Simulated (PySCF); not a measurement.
Gas-phase reaction: 3 GaH + 4 HCl + N₂ → 2 GaCl₂NH₂ + GaH₃

Computed with PySCF (xtb for GFN2) and rigid-rotor harmonic-oscillator thermochemistry at 1 bar. † marks an energy on the PBE0/def2-TZVP geometry and frequencies; other levels use their own. CCSD(T) freezes the core. All species are closed-shell singlets. B3LYP is the form with VWN-RPA correlation. Ga: all electrons, no relativistic terms. GaH, GaCl₂NH₂, GaH₃: computed as isolated molecules; such fragments, hydroxides, amides, oligomers or adducts are transient or little studied in the gas. CCSD(T) isn't extrapolated to the basis-set limit; its ΔH°(298 K) is -785.6 kJ in def2-SVP and -826.1 kJ in def2-TZVPP. The harmonic model lacks anharmonicity and excited electronic states, which grow with temperature; levels with a mode under 35 cm⁻¹ are left out. Soft modes under 120 cm⁻¹ make the harmonic entropy rough for GaCl₂NH₂. Warning, point group unlike the PBE0 one: GaCl₂NH₂ (GFN2-xTB, PBE/def2-SVP).

ΔH° and ΔS° at 298 K: B3LYP/def2-TZVP† -737 kJ, -622 J/K; CCSD(T)/def2-TZVPP† -826 kJ, -622 J/K; GFN2-xTB -990 kJ, -622 J/K; PBE/def2-SVP -834 kJ, -627 J/K; r2SCAN/def2-TZVP† -905 kJ, -622 J/K; ωB97X-V/def2-TZVP† -867 kJ, -622 J/K.

Problem. With the heat capacities included, give log10 K (1 bar) at 500, 800, 1000, 1400, 2000 K from B3LYP/def2-TZVP†, CCSD(T)/def2-TZVPP†, GFN2-xTB, PBE/def2-SVP, r2SCAN/def2-TZVP†, ωB97X-V/def2-TZVP†.

Solution. 
| T (K) | B3LYP/def2-TZVP† | CCSD(T)/def2-TZVPP† | GFN2-xTB | PBE/def2-SVP | r2SCAN/def2-TZVP† | ωB97X-V/def2-TZVP† |
|---|---|---|---|---|---|---|
| 500 | 44.5 | 53.8 | 71.0 | 54.3 | 62.1 | 58.1 |
| 800 | 15.8 | 21.6 | 32.4 | 21.9 | 26.8 | 24.3 |
| 1000 | 6.3 | 11.0 | 19.6 | 11.1 | 15.1 | 13.1 |
| 1400 | -4.3 | -1.0 | 5.1 | -1.0 | 1.9 | 0.5 |
| 2000 | -12.1 | -9.8 | -5.5 | -9.8 | -7.7 | -8.7 |
